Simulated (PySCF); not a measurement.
Gas-phase reaction: B2O + 5 H2O = 2 B(OH)3 + 2 H2

Computed with PySCF (xtb for GFN2) and rigid-rotor harmonic-oscillator thermochemistry at 1 bar. S°(298 K) at PBE0/def2-TZVP differs from the NASA 1993 table for B2O (+19 J/mol/K); whether the harmonic model or the table's entry is off was not settled. † marks an energy on the PBE0/def2-TZVP geometry and frequencies; other levels use their own. MP2 and CCSD(T) freeze the core. All species are closed-shell singlets. B3LYP is the form with VWN-RPA correlation. MP2 isn't extrapolated to the basis-set limit; its ΔH°(298 K) is -1120.7 kJ in def2-SVP and -1019.0 kJ in def2-TZVPP. CCSD(T) isn't extrapolated to the basis-set limit; its ΔH°(298 K) is -1057.6 kJ in def2-SVP and -968.4 kJ in def2-TZVPP. The harmonic model lacks anharmonicity and excited electronic states, which grow with temperature; levels with a mode under 35 cm⁻¹ are left out. Strong static correlation: B2O. Internal rotation in B(OH)3 is treated as a harmonic vibration of one conformer, which makes the entropy rough. Soft modes under 120 cm⁻¹ make the harmonic entropy rough for B2O.

ΔH° and ΔS° at 298 K: B3LYP/def2-TZVP† -1015 kJ, -389 J/K; CCSD(T)/def2-TZVPP† -968 kJ, -389 J/K; GFN2-xTB -1017 kJ, -363 J/K; MP2/def2-SVP† -1121 kJ, -389 J/K; MP2/def2-TZVPP† -1019 kJ, -389 J/K.

With the heat capacities included, give log10 K (1 bar) at 500, 600, 1000, 1200, 2500 K from B3LYP/def2-TZVP†, CCSD(T)/def2-TZVPP†, GFN2-xTB, MP2/def2-SVP†, MP2/def2-TZVPP†.


```csv
T (K),B3LYP/def2-TZVP†,CCSD(T)/def2-TZVPP†,GFN2-xTB,MP2/def2-SVP†,MP2/def2-TZVPP†
500,85.8,80.9,87.4,96.8,86.1
600,68.1,64.1,69.7,77.3,68.5
1000,33.2,30.7,34.8,38.7,33.4
1200,24.6,22.5,26.2,29.2,24.7
2500,2.8,1.8,4.5,5.0,2.9
```
